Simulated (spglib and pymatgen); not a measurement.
**NaBiTeO5 structure problem**

Space group P2₁/c (No. 14); a = 7.3982 Å, b = 9.9129 Å, c = 6.3575 Å, α = γ = 90.00°, β = 107.29°

```json
[
 {"atom": "Na", "site": "4e", "symmetry": "1", "x": "0.2323", "y": "0.7176", "z": "0.0984"},
 {"atom": "Bi", "site": "4e", "symmetry": "1", "x": "0.2902", "y": "0.1310", "z": "0.4558"},
 {"atom": "Te", "site": "2a", "symmetry": "-1", "x": "0.0000", "y": "0.0000", "z": "0.0000"},
 {"atom": "Te", "site": "2b", "symmetry": "-1", "x": "0.5000", "y": "0.5000", "z": "0.5000"},
 {"atom": "O", "site": "4e", "symmetry": "1", "x": "0.5081", "y": "0.0507", "z": "0.3002"},
 {"atom": "O", "site": "4e", "symmetry": "1", "x": "0.7771", "y": "0.0445", "z": "0.1110"},
 {"atom": "O", "site": "4e", "symmetry": "1", "x": "0.4600", "y": "0.3164", "z": "0.3944"},
 {"atom": "O", "site": "4e", "symmetry": "1", "x": "0.0974", "y": "0.1792", "z": "0.1018"},
 {"atom": "O", "site": "4e", "symmetry": "1", "x": "0.1344", "y": "0.9310", "z": "0.2861"}
]
```

Primitive lattice vectors (Å):
```
 7.3982   0.0000   0.0000
 0.0000   9.9129   0.0000
-1.8896   0.0000   6.0701
```

Question: Compute the reciprocal basis b1, b2, b3 (a_i·b_j = 2π δ_ij).

Answer: rows in 1/Å:
```
0.8493  0.0000  0.2644
0.0000  0.6338  0.0000
0.0000  0.0000  1.0351
```

Zone volume 0.5572 Å⁻³.

Question: How many irreducible k-points remain of a Γ-centred 4×4×4 mesh, with time reversal?

Answer: 30 of 64.

Structure: Materials Project mp-1221124, relaxed with DFT. (spglib and pymatgen; tolerance 0.01 Å.)
